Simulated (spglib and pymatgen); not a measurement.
Space group P-62m (No. 189); a = b = 12.607 Å, c = 3.976 Å, α = β = 90.00°, γ = 120.00°

```
atom  site  symmetry       x       y       z
----  ----  --------  ------  ------  ------
Ca      3g       m2m  0.8176  0.8176  0.5000
Ca      2c      -6..  0.3333  0.6667  0.0000
P       6k       m..  0.3109  0.4841  0.5000
P       3f       m2m  0.1805  0.1805  0.0000
P       3f       m2m  0.0000  0.3578  0.0000
Ir      6j       m..  0.1976  0.3783  0.0000
Ir      6k       m..  0.1308  0.4924  0.5000
Ir      3g       m2m  0.2864  0.2864  0.5000
Ir      3f       m2m  0.0000  0.5380  0.0000
Ir      1a      -62m  0.0000  0.0000  0.0000
```

Primitive lattice vectors (Å):
```
12.6066   0.0000   0.0000
-6.3033  10.9176   0.0000
 0.0000   0.0000   3.9756
```

Q: Give the reciprocal lattice vectors (with 2π) and the volume of the Brillouin zone.

A: rows in 1/Å:
```
0.4984  0.2878  0.0000
0.0000  0.5755  0.0000
0.0000  0.0000  1.5804
```

Zone volume 0.4533 Å⁻³.

Q: How many irreducible k-points remain of a Γ-centred 3×3×8 mesh, with time reversal?

A: 15 of 72.

Q: Give a standard band path and its points in this reciprocal basis.

A: Several could match; the one computed here: the path of Hinuma et al. (seekpath, lattice type hP2): Γ–M, M–K, K–Γ, Γ–A, A–L, L–H, H–A, L–M, H–K.

```json
[
 {"point": "Γ", "k1": "0.0000", "k2": "0.0000", "k3": "0.0000"},
 {"point": "M", "k1": "0.5000", "k2": "0.0000", "k3": "0.0000"},
 {"point": "K", "k1": "0.3333", "k2": "0.3333", "k3": "0.0000"},
 {"point": "A", "k1": "0.0000", "k2": "0.0000", "k3": "0.5000"},
 {"point": "L", "k1": "0.5000", "k2": "0.0000", "k3": "0.5000"},
 {"point": "H", "k1": "0.3333", "k2": "0.3333", "k3": "0.5000"}
]
```

Structure: Materials Project mp-18360, relaxed with DFT. (spglib and pymatgen; tolerance 0.01 Å.)
